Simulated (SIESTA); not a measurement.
SIESTA 5.4.2, DFT, PBE, numerical atomic orbitals DZP, PseudoDojo PBE standard norm-conserving (rewritten from UPF to PSML): KSrI3, supercell, atoms displaced (from the phase in space group 63, mp-1205548) (K2Sr2I6), 10 atoms. Basis and mesh were picked for this test and aren't claimed converged.

```
Quantity                                                  Value
----------------------------  ---------------------------------
cell                          8.11, 8.11, 12.05 Å; 90, 90, 146°
distance to the nearest atom                     3.21 to 3.59 Å
task                                                        scf
k mesh                                                    4×4×2
PAO.BasisSize                                               DZP
PAO.EnergyShift                                         0.01 Ry
MeshCutoff                                               300 Ry
ElectronicTemperature                                     300 K
MaxSCFIterations                                            200
SCF.DM.Tolerance                                         0.0001
Diag.ParallelOverK                                         true
SolutionMethod                                 diagon (default)
Diag.Algorithm                     Divide-and-Conquer (default)
SCF.H.Tolerance                              0.001 eV (default)
k-points                                                     23
basis orbitals                                              114
electrons                                                    80
real-space mesh                                       90×90×200
```

Settings of this run: SCF.Mixer.Method = linear, SCF.Mixer.Weight = 0.25, SCF.Mixer.History = 6, SCF.Mix.First = true, SCF.Mix = Hamiltonian, SCF.Mixer.Restart = 0; 2 ranks.

```tsv
iteration	FreeEng (eV)	dDmax	dHmax (eV)
1	-5613.908809	1.663266	3.699608
2	-5614.238293	0.035496	2.309750
3	-5614.345027	0.022901	1.509252
4	-5614.387312	0.015006	1.010460
5	-5614.405412	0.009955	0.685406
6	-5614.413459	0.006665	0.468402
7	-5614.417124	0.004493	0.321603
8	-5614.418823	0.003045	0.221524
9	-5614.419620	0.002071	0.152956
10	-5614.419998	0.001412	0.105814
11	-5614.420179	0.000965	0.073319
12	-5614.420266	0.000661	0.050873
13	-5614.420308	0.000454	0.035342
14	-5614.420329	0.000312	0.024580
15	-5614.420339	0.000214	0.017113
16	-5614.420344	0.000156	0.011926
17	-5614.420346	0.000124	0.008319
18	-5614.420348	0.000098	0.005809
19	-5614.420348	0.000077	0.004060
20	-5614.420349	0.000060	0.002840
21	-5614.420349	0.000047	0.001989
22	-5614.420349	0.000037	0.001394
23	-5614.420349	0.000029	0.000978
```

It converged after 23 SCF iterations.

Problem. The cycle is slow. Which setting should be changed?

Solution. This is not unique; one that fits is SCF.Mixer.Method = Pulay (9 SCF iterations), all else kept. The first change moves the result by: energy equal as printed, forces (largest component) 0.023 meV/Å, pressure under 0.001 GPa. Counts are of single runs.
